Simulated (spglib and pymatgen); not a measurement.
```cif
data_Li6Mg10
_chemical_formula_sum 'Li6 Mg10'
_space_group_name_H-M_alt 'I4/mmm'
_space_group_IT_number 139
_space_group_name_Hall '-I 4 2'
_cell_length_a 6.39549
_cell_length_b 6.39549
_cell_length_c 8.25566
_cell_angle_alpha 90.000
_cell_angle_beta 90.000
_cell_angle_gamma 90.000
loop_
_atom_site_label
_atom_site_type_symbol
_atom_site_symmetry_multiplicity
_atom_site_Wyckoff_symbol
_atom_site_fract_x
_atom_site_fract_y
_atom_site_fract_z
_atom_site_occupancy
Li1 Li 4 c 0.00000 0.50000 0.00000 1
Li2 Li 2 b 0.00000 0.00000 0.50000 1
Mg1 Mg 8 f 0.25000 0.25000 0.25000 1
Mg2 Mg 2 a 0.00000 0.00000 0.00000 1
```

Problem. Describe the stacking of atomic layers parallel to (001) and the surface mesh of an ideal cut.

Solution. Surface mesh 6.395 Å × 6.395 Å, angle 90.0°, area 40.90 Å². The stacking repeats (up to a lateral shift) every 4.128 Å. Layers (atoms within 0.1 Å grouped), per mesh:

```tsv
layer	height (Å)	atoms	gap to next (Å)
1	0.00	Li3 Mg	2.06
2	2.06	Mg4	2.06
```

Coordinates from mp-1206428 of the Materials Project (computed, not measured). (spglib and pymatgen; tolerance 0.01 Å.)
